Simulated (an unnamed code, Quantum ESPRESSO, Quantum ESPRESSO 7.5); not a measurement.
# Screening and band shifts of Hf2NO2 MXene, 1 layer

How does Hf2NO2 MXene, 1 layer respond to a gate-like field without added charge?

Program: Quantum ESPRESSO 7.5. Level of theory: plane-wave DFT, RPBE, GBRV ultrasoft pseudopotentials made under PBE (geometry and cross-check by the unnamed code with PAW datasets; geometry under PBE). Results are calculated unless marked as measured.

## Step 1: Set-up

The cell holds 5 atoms: 2 O, 2 Hf and 1 N. Cell: a = 3.217 Å, b = 3.217 Å, c = 22.025 Å, α = 90.0°, β = 90.0°, γ = 120.0°. It derives from Hf2NO2. Vacuum lies along c.

This run has no spin polarisation although its electron count is odd. A spin-polarised state was not tried and may lie lower.

## Step 2: Relaxation with the unnamed code

The geometry comes first, from a plane-wave PAW code, so that the later runs on this slab share one structure.

The input, input.yaml:

```yaml
crystal:
  lattice:
    - [3.2175, 0.0, 0.0]
    - [-1.60875, 2.7864367367, 0.0]
    - [0.0, 0.0, 22.0246026414]
  atoms:
    - { symbol: O, position: [0.3333333333, 0.6666666667, 0.3859320478] }
    - { symbol: Hf, position: [0.6666666667, 0.3333333333, 0.4423581075] }
    - { symbol: "N", position: [0.0, 0.0, 0.5] }
    - { symbol: Hf, position: [0.3333333333, 0.6666666667, 0.5576418925] }
    - { symbol: O, position: [0.6666666667, 0.3333333333, 0.6140679522] }
kpoints:
  mp_grid: { grid: [12, 12, 1] }
hamiltonian:
  xc: pbe
scf:
  occupations: { method: fermi_dirac, width: 0.05 }
  convergence: { dr2_threshold: 1.0e-08 }
efield:
  axis: 3
  dipole_correction: true
  ramp_position: 0.97
  ramp_width: 0.04
relax:
  f_tol: 0.01
  cell: { fix: [c, alpha, beta] }
output:
  write_potential: true
  write_density: true
  volumetric_format: npy
```

Launch:

```bash
dft run input.yaml --threads 4 --pin off --max-ram 8192MiB --backend cpu --events-out ev --progress --plain --runs-dir out
```

Numbers of over 12 decimals in the logs are rounded to 6 here.

Output:

```text
Warning: relax.cell: scf.convergence.dr2_threshold = 1e-8 eV is looser than the 5e-10 eV advised for a relaxation that steers and ends on the stress (1e-10 eV for each atom of the cell: 5). What an SCF threshold leaves in a stress goes as its square root, and in the free energy as the threshold itself, and one threshold admits the most on a small cell: [figures from the program's tests cut] Set scf.convergence.dr2_threshold to 5e-10 eV or tighter. The threshold is an SCF's pass mark: one that does not reach it within its budget of iterations ends unconverged, or closes short of it on a stop that the run arms, and scf.convergence.dr2_threshold's page says what that costs each kind of run
Engine: dft, aarch64-unknown-linux-gnu
Pseudopotentials: kind: paw
Pseudopotential: O, paw, valence charge 6, recommended cutoff 420 eV (normal), O.paw
Pseudopotential: Hf, paw, valence charge 26, recommended cutoff 420 eV (normal), Hf.paw
Pseudopotential: N, paw, valence charge 5, recommended cutoff 420 eV (normal), N.paw
Functional definition: PBE
  parameter kappa = 0.804
  parameter beta = 0.066725
  exchange = pbe_x(kappa = kappa, mu = beta*pi^2/3)
  correlation = pbe_c(beta = beta)
Crystal: 5 atoms, lattice volume = 197.458 Å³
Basis set: ecut = 420 eV, 3925 PW (Γ), exchange–correlation on 48×48×300 points (8 copies of the dense FFT grid, shifted against one another)
Bands: 42, of which v1, the nominal top of the filled ones, is band 35 counted from 1 (34 counted from 0)
Symmetry: 6 space group operations
k-points: 19 of 144 (time reversal used)
Non-local potential: O, projectors of the file, l = 0: 2, l = 1: 2, l = 2: 1
Non-local potential: Hf, projectors of the file, l = 0: 3, l = 1: 2, l = 2: 2, l = 3: 3
Non-local potential: N, projectors of the file, l = 0: 2, l = 1: 2, l = 2: 1
PAW form: soft (Blöchl's): semilocal exchange-correlation on the pseudo side does not see the compensation charge
PAW one-centre angular grid: O, 110 points (default); XC on 64 Gauss nodes
PAW one-centre angular grid: Hf, 590 points (default); XC on 64 Gauss nodes
PAW one-centre angular grid: N, 110 points (default); XC on 64 Gauss nodes
Initial density: superposition of atomic densities (neutral atoms: chi_scale 0, normalization atom), corrected by the library's trained network
Initial wavefunctions: pseudopotential atomic-orbital guess
Functional: x = pbe(κ = 0.804, μ = 0.219515), c = pbe(β = 0.066725)
SCF iter   1: F=—  HF=-32968.292164 eV  |F-HF|=—  |Δ(HF+E_count)|=         —  Δρ=2.09e-3  dr2=7.32e-3  ethr=1.77e-3  p=0.000 e·Å  D=4.54e-5 V/Å  ΔV_dip=-0.00 eV  dr2_dipole=3.34e-9  V_vac-E_F(+/−)=7.00/7.00 eV  ⟨swp⟩=8.2  Hψ=3564  notcnv=0  defer=6
efield: sawtooth ramp at fractional position 0.9700 (set: `efield.ramp_position`, or a place that a band, a saddle search or an elastic batch's reference lends), width 0.0400; the density the first Hamiltonian is built on has a dipole p = 0.000 e·Å; the dipole correction subtracts the counter field D = 4.54e-5 V/Å, which shifts the + side's vacuum level by -0.00 eV against the − side's; the planar-averaged density in the ramp window peaks in size at 6.6e-6 e/Å³
preconditioner: auto → LDOS  [insulator: Δε(μ)=0.136 eV  Ē_g=17.645 eV  σ=0.050 eV  W_gap=0.55  n_scr=34 (ndim 8)  ℏωp=21.3 eV  f_vac=0.672  D(μ)=1.36/eV (n_scr^D=6)  ε∞_Penn≈2.5  β→1.0]
SCF iter   2: F=—  HF=-32968.297575 eV  |F-HF|=—  |Δ(HF+E_count)|=   5.41e-3  Δρ=1.20e-3  dr2=2.55e-3  ethr=1.06e-5  p=-0.000 e·Å  D=-2.77e-5 V/Å  ΔV_dip=0.00 eV  dr2_dipole=1.13e-9  V_vac-E_F(+/−)=6.75/6.75 eV  ⟨swp⟩=3.1  Hψ=1996  notcnv=0  defer=31
SCF iter   3: F=—  HF=-32968.297286 eV  |F-HF|=—  |Δ(HF+E_count)|=   2.89e-4  Δρ=3.15e-4  dr2=1.55e-4  ethr=3.70e-6  p=0.000 e·Å  D=5.56e-7 V/Å  ΔV_dip=-0.00 eV  dr2_dipole=3.94e-10  V_vac-E_F(+/−)=6.77/6.77 eV  ⟨swp⟩=2.4  Hψ=1563  notcnv=0  defer=31
SCF iter   4: F=—  HF=-32968.297231 eV  |F-HF|=—  |Δ(HF+E_count)|=   5.53e-5  Δρ=1.13e-4  dr2=2.17e-5  ethr=2.25e-7  p=0.000 e·Å  D=3.32e-6 V/Å  ΔV_dip=-0.00 eV  dr2_dipole=1.36e-10  V_vac-E_F(+/−)=6.76/6.76 eV  ⟨swp⟩=2.7  Hψ=1594  notcnv=0  defer=31
SCF iter   5: F=—  HF=-32968.297187 eV  |F-HF|=—  |Δ(HF+E_count)|=   4.40e-5  Δρ=2.24e-5  dr2=4.47e-7  ethr=3.15e-8  p=0.000 e·Å  D=2.03e-6 V/Å  ΔV_dip=-0.00 eV  dr2_dipole=6.35e-11  V_vac-E_F(+/−)=6.76/6.76 eV  ⟨swp⟩=2.5  Hψ=1531  notcnv=0  defer=31
SCF iter   6: F=—  HF=-32968.297074 eV  |F-HF|=—  |Δ(HF+E_count)|=   1.13e-4  Δρ=7.03e-6  dr2=6.11e-8  ethr=6.47e-10  p=0.000 e·Å  D=1.11e-6 V/Å  ΔV_dip=-0.00 eV  dr2_dipole=6.43e-12  V_vac-E_F(+/−)=6.76/6.76 eV  ⟨swp⟩=3.5  Hψ=1798  notcnv=0  defer=31
SCF iter   7: F=-32968.297074 eV  HF=-32968.297074 eV  |F-HF|=1.23e-8  |Δ(HF+E_count)|=   2.55e-7  Δρ=1.45e-6  dr2=4.58e-9  ethr=1.45e-11  p=0.000 e·Å  D=1.17e-6 V/Å  ΔV_dip=-0.00 eV  dr2_dipole=2.89e-12  V_vac-E_F(+/−)=6.76/6.76 eV  ⟨swp⟩=11.3  Hψ=6902  notcnv=0
SCF 1 converged in 7 iterations: F = -32968.297074 eV  dr2 = 4.58e-9
  greatest PAW one-centre occupation: 0.999 electrons in one spin orbital (limit 2), on the Hf atom at site 3 (counted from 0), in its partial waves of l = 0
relax step   1: F+E_penalty+E_count = -32968.29707391 eV  Δ(F+E_penalty+E_count) = +0.000e0 eV  max|allowed force component| = 4.600e0 eV/Å  Δτ_max = 0.0000 Å  P = -2.762 GPa  Ω = 197.458 Å³  fix = [c, alpha, beta]  reactions: c -4.083 GPa  (7 SCF iters, accepted)
Crystal: 5 atoms, lattice volume = 199.123 Å³
Basis set: ecut = 420 eV, 3985 PW (Γ), exchange–correlation on 48×48×300 points (8 copies of the dense FFT grid, shifted against one another)
Initial density: handed on by an earlier stage of this run
Initial wavefunctions: those handed on with the density
iter 1 solved again at ethr=1.78e-3 eV; its pass at ethr=3.10e-3 eV (dr2=1.23e0 eV) is discarded
SCF iter   1: F=—  HF=-32969.482838 eV  |F-HF|=—  |Δ(HF+E_count)|=         —  Δρ=2.04e-2  dr2=1.24e0  ethr=1.78e-3  p=0.000 e·Å  D=1.14e-6 V/Å  ΔV_dip=-0.00 eV  dr2_dipole=1.64e-14  V_vac-E_F(+/−)=5.70/5.70 eV  ⟨swp⟩=1.1  Hψ=4742  notcnv=0
efield: sawtooth ramp at fractional position 0.9700 (set: `efield.ramp_position`, or a place that a band, a saddle search or an elastic batch's reference lends), width 0.0400; the density the first Hamiltonian is built on has a dipole p = 0.000 e·Å; the dipole correction subtracts the counter field D = 1.14e-6 V/Å, which shifts the + side's vacuum level by -0.00 eV against the − side's; the planar-averaged density in the ramp window peaks in size at 8.3e-7 e/Å³
[...]
relax step   3: F+E_penalty+E_count = -32969.19389319 eV  Δ(F+E_penalty+E_count) = -1.470e-1 eV  max|allowed force component| = 4.098e-1 eV/Å  Δτ_max = 0.1155 Å  P = -0.554 GPa  Ω = 204.745 Å³  energy of the carried Pulay correction = -8.897e-3 eV  fix = [c, alpha, beta]  reactions: c +1.406 GPa  (8 SCF iters, accepted)
[...]
relax step   4: F+E_penalty+E_count = -32969.25091406 eV  Δ(F+E_penalty+E_count) = -5.702e-2 eV  max|allowed force component| = 2.533e-1 eV/Å  Δτ_max = 0.0977 Å  P = -0.471 GPa  Ω = 198.596 Å³  energy of the carried Pulay correction = -1.411e-3 eV  fix = [c, alpha, beta]  reactions: c -0.794 GPa  (8 SCF iters, accepted)
[...]
relax step   5: F+E_penalty+E_count = -32969.25619545 eV  Δ(F+E_penalty+E_count) = -5.281e-3 eV  max|allowed force component| = 1.062e-2 eV/Å  Δτ_max = 0.0250 Å  P = -0.020 GPa  Ω = 198.919 Å³  energy of the carried Pulay correction = -1.810e-3 eV  fix = [c, alpha, beta]  reactions: c -0.045 GPa  (8 SCF iters, accepted)
[...]
relax step   6: F+E_penalty+E_count = -32969.25616860 eV  Δ(F+E_penalty+E_count) = +2.685e-5 eV  max|allowed force component| = 1.434e-3 eV/Å  Δτ_max = 0.0013 Å  P = -0.003 GPa  Ω = 198.951 Å³  energy of the carried Pulay correction = -1.849e-3 eV  fix = [c, alpha, beta]  reactions: c -0.010 GPa  (5 SCF iters, accepted)
Initial wavefunctions: pseudopotential atomic-orbital guess (no wavefunctions were taken with the density)
iter 1 solved again at ethr=4.86e-7 eV; its pass at ethr=3.10e-3 eV (dr2=3.35e-4 eV) is discarded
SCF iter   1: F=—  HF=-32969.257952 eV  |F-HF|=—  |Δ(HF+E_count)|=         —  Δρ=4.50e-5  dr2=3.78e-7  ethr=4.86e-7  p=0.000 e·Å  D=8.89e-7 V/Å  ΔV_dip=-0.00 eV  dr2_dipole=2.16e-12  V_vac-E_F(+/−)=4.50/4.50 eV  ⟨swp⟩=4.0  Hψ=5951  notcnv=0
efield: sawtooth ramp at fractional position 0.9700 (set: `efield.ramp_position`, or a place that a band, a saddle search or an elastic batch's reference lends), width 0.0400; the density the first Hamiltonian is built on has a dipole p = 0.000 e·Å; the dipole correction subtracts the counter field D = 8.89e-7 V/Å, which shifts the + side's vacuum level by -0.00 eV against the − side's; the planar-averaged density in the ramp window peaks in size at 2.8e-7 e/Å³
eigensolver tolerance schedule: the retry pair's looser diagonalisation over-reported the residual by 885.50 of it (diagonalisation noise at 0.16 of the residual, at the tolerance the schedule requests for it); recorded, not acted on — ethr = c·dr2/N_el stays at c = 1.0e-1
preconditioner: auto → LDOS  [metal: Δε(μ)=0.025 eV  Ē_g=17.878 eV  σ=0.050 eV  W_gap=0.12  n_scr=34 (ndim 8)  ℏωp=21.2 eV  f_vac=0.683  D(μ)=2.62/eV (n_scr^D=10)  β→1.0]
SCF iter   2: F=—  HF=-32969.258132 eV  |F-HF|=—  |Δ(HF+E_count)|=   1.80e-4  Δρ=1.39e-5  dr2=2.93e-7  ethr=5.48e-10  p=0.000 e·Å  D=7.05e-7 V/Å  ΔV_dip=-0.00 eV  dr2_dipole=4.85e-12  V_vac-E_F(+/−)=4.50/4.50 eV  ⟨swp⟩=3.5  Hψ=2192  notcnv=0
SCF iter   3: F=—  HF=-32969.258125 eV  |F-HF|=—  |Δ(HF+E_count)|=   7.33e-6  Δρ=4.42e-6  dr2=1.36e-8  ethr=4.25e-10  p=0.000 e·Å  D=7.91e-7 V/Å  ΔV_dip=-0.00 eV  dr2_dipole=4.12e-12  V_vac-E_F(+/−)=4.50/4.50 eV  ⟨swp⟩=2.3  Hψ=1480  notcnv=0
SCF iter   4: F=-32969.258132 eV  HF=-32969.258131 eV  |F-HF|=9.32e-7  |Δ(HF+E_count)|=   6.24e-6  Δρ=9.85e-7  dr2=1.28e-9  ethr=1.45e-11  p=0.000 e·Å  D=7.93e-7 V/Å  ΔV_dip=-0.00 eV  dr2_dipole=1.90e-12  V_vac-E_F(+/−)=4.50/4.50 eV  ⟨swp⟩=15.9  Hψ=7692  notcnv=0
SCF 7 converged in 4 iterations: F = -32969.258132 eV  dr2 = 1.28e-9
relax step   7: F+E_penalty+E_count = -32969.25813180 eV  Δ(F+E_penalty+E_count) = -1.963e-3 eV  max|allowed force component| = 1.928e-3 eV/Å  Δτ_max = 0.0000 Å  P = +0.011 GPa  Ω = 198.951 Å³  fix = [c, alpha, beta]  reactions: c -0.001 GPa  stress off target by 1.63e-2 GPa on what of the cell is left free  SCF on the basis re-selected at this cell (its energy is not comparable with the rows above)  (4 SCF iters)
basis re-selected at this cell: Δ(F+E_penalty+E_count) = -1.963e-3 eV, ΔP = +0.013 GPa vs the last step (what re-selecting the basis moved, of the pressure what is left beyond the Pulay correction that the steps carried, after the strain that the cell walked since its last selection, with what the two solves' SCF thresholds leave and, on support functions, any second-order correction that the steps lacked; it is no m [...]
WARN: The output density's exchange-correlation potential varies sharply where the density is thin. Do not read a vacuum level from v_tot or v_xc, or from such a field of the output density. On a cell that repeats whose density bears no net charge and no dipole along the vacuum's axis use v_es (v_loc + v_h of the components); under efield.dipole_correction with no amplitude use v_es + v_field, which holds any externa [...]
SCF converged after 4 iterations
Free energy (F): -32969.258132 eV
Harris-Foulkes:  -32969.258131 eV  (|F-HF|=9.32e-7)
Internal energy: -32969.238646 eV  (E = F + TS)
E sigma→0 (E₀):  -32969.248389 eV
Entropy (-TS):   -0.019485 eV (-3.897 meV/atom)
Fermi energy:    2.606952 eV
Dipole field:    D = -0.000001 V/Å  (p = -0.000001 e·Å, saw-weighted, corrected)
Work function:   Φ+ = 4.4954 eV   Φ− = 4.4954 eV
Levels:          The Fermi level and band energies are counted from a zero that moves with the ramp; work functions are not
--- Per-component energies (eV) ---
  E_band       = -1034.183577
  E_kinetic    = 1325.390041
  E_local      = -109942.394666  (includes V_loc(G=0)·N_el)
  E_nonlocal   = -2345.755253
  E_hartree    = 53983.992937
  E_xc         = -808.174595
  E_vxc        = -797.831001  (∫ρ·V_xc dr)
  E_paw        = -14297.598178  (= ΣΔE_a)
  E_vpaw       = 2758.424234  (= ΣTr[D̂ρ^β])
  E_aug_tail   = 0.005003  (compensation charges beyond the density's cutoff)
  E_efield     = 0.000000  (sawtooth field / dipole correction)
  E_vefield    = 0.000016  (∫n·V_field dr)
  E_ewald      = 39115.296065
  E_smearing   = -0.019485  (= −TS)
  E_closure    = -0.000000  (closes the sum)
  Σ components = -32969.258132   (vs F -32969.258132, Δ=0.00e0)
--- Forces (eV/Å), atoms counted from 1 ---
  atom   1  O      0.00000000     0.00000000    -0.00080401
  atom   2  Hf     0.00000000     0.00000000     0.00192764
  atom   3  N     -0.00000000     0.00000000    -0.00000098
  atom   4  Hf    -0.00000000    -0.00000000    -0.00191925
  atom   5  O      0.00000000    -0.00000000     0.00079720
  max |Σ_I F_I| component: 5.99e-7 eV/Å
--- Stress (GPa, compression-positive) ---
        0.016346       0.000000      -0.000000
        0.000000       0.016346       0.000000
       -0.000000       0.000000      -0.001157
  P = ⅓ Tr σ = 0.0105 GPa (0.105 kbar)
--- Band table (eV; the first three rows and the last of 19) ---
  k-point 0: bands = [... 31 lower, -1.1972, -0.7470, -0.7470, 3.2253, 3.2253, 3.3043, 4.8930, 5.0759, ... 3 higher]
  k-point 1: bands = [... 31 lower, -1.2091, -1.0254, -0.9085, 3.0490, 3.4548, 3.4904, 4.9339, 5.1317, ... 3 higher]
  k-point 2: bands = [... 31 lower, -2.0456, -1.2487, -0.8888, 2.6269, 3.8585, 3.9797, 5.1745, 5.3742, ... 3 higher]
  k-point 18: bands = [... 31 lower, -2.5249, -1.8612, -1.8612, 3.6796, 4.2474, 4.2474, 5.4667, 6.0813, ... 3 higher]
--- Relaxed structure (6 steps of the walk, 6 accepted, 1 SCFs on fresh bases) ---
  F+E_penalty+E_count = -32969.25813180 eV   max|allowed force component| = 1.928e-3 eV/Å   (the final SCF, on the basis selected at the relaxed cell)
  cell:  # Å, volume = 198.9507 Å³
    - [3.229634, 0.0, 0]
    - [-1.614817, 2.796945, 0]
    - [0, 0, 22.0246026414]
  atoms:
    - { symbol: O, position: [0.333333, 0.666667, 0.394573] }
    - { symbol: Hf, position: [0.666667, 0.333333, 0.439248] }
    - { symbol: N, position: [0, 0, 0.500000] }
    - { symbol: Hf, position: [0.333333, 0.666667, 0.560752] }
    - { symbol: O, position: [0.666667, 0.333333, 0.605427] }
```

Run time: 23 s. Hardware: 4 threads of Arm Neoverse V2, shared host; peak memory 0.57 GiB.

Relaxation path:

```
step  energy less that of the first step (eV)  largest force component (eV/Å)  pressure (GPa)  volume (Å³)
   1                                   0.0000                          4.6004           -2.76       197.46
   2                                  -0.7498                          2.4880            0.26       199.12
   3                                  -0.8968                          0.4098           -0.55       204.75
   4                                  -0.9538                          0.2533           -0.47       198.60
   5                                  -0.9591                          0.0106           -0.02       198.92
   6                                  -0.9591                          0.0014            0.00       198.95
  7*                                  -0.9611                          0.0019            0.01       198.95
```

Relaxation steps marked * repeat the geometry before them on a plane-wave basis chosen anew for their cell, so energy and pressure can jump there.

Forces are held to the 6 operations that the run works with; a distortion that breaks them can't arise in this run.

```
cell as run  before  after  change
      a (Å)   3.217  3.230  +0.4 %
      b (Å)   3.217  3.230  +0.4 %
```

The atoms that moved most (Å, along periodic axes as changes of fractional coordinates times the final cell, across vacuum about the mean position):

```
atom     dx     dy      dz  length
  O1  0.000  0.000   0.190   0.190
  O5  0.000  0.000  -0.190   0.190
 Hf2  0.000  0.000  -0.069   0.069
 Hf4  0.000  0.000   0.069   0.069
```

The relaxed structure:

```cif
data_structure
_symmetry_space_group_name_H-M 'P 1'
_symmetry_Int_Tables_number 1
_cell_length_a 3.2296
_cell_length_b 3.2296
_cell_length_c 22.0246
_cell_angle_alpha 90.000
_cell_angle_beta 90.000
_cell_angle_gamma 120.000
_cell_volume 198.95
loop_
_atom_site_label
_atom_site_type_symbol
_atom_site_fract_x
_atom_site_fract_y
_atom_site_fract_z
_atom_site_occupancy
O1 O 0.33333 0.66667 0.39457 1
Hf2 Hf 0.66667 0.33333 0.43925 1
N3 N 0.00000 0.00000 0.50000 1
Hf4 Hf 0.33333 0.66667 0.56075 1
O5 O 0.66667 0.33333 0.60543 1
```

This step gave:

```
free energy                     : -32969.2581 eV
energy at zero smearing         : -32969.2484 eV
smearing term TS                : 0.01949 eV
Fermi energy                    : 2.607 eV
symmetry operations             : 6
work function of the upper face : 4.495 eV
work function of the lower face : 4.495 eV
dipole along the normal         : -1.17e-6 e·Å
```

(Continued in part 2 of 6.)

[Logs are printed without paths, hosts, clocks, repeated set-up lines and the standing remarks that a program may print on its own settings, such as how far it seeks lower states.]

[Hosts, paths, dates, database ids (printed as entryN), source tags and the programs' standing remarks are cut or masked in the printed files.]

[Maps of the electrostatic potential energy from the unnamed code leave out the sawtooth potential of an applied field or a dipole correction, so their vacuum need not be flat; planar profiles and work functions include it.]
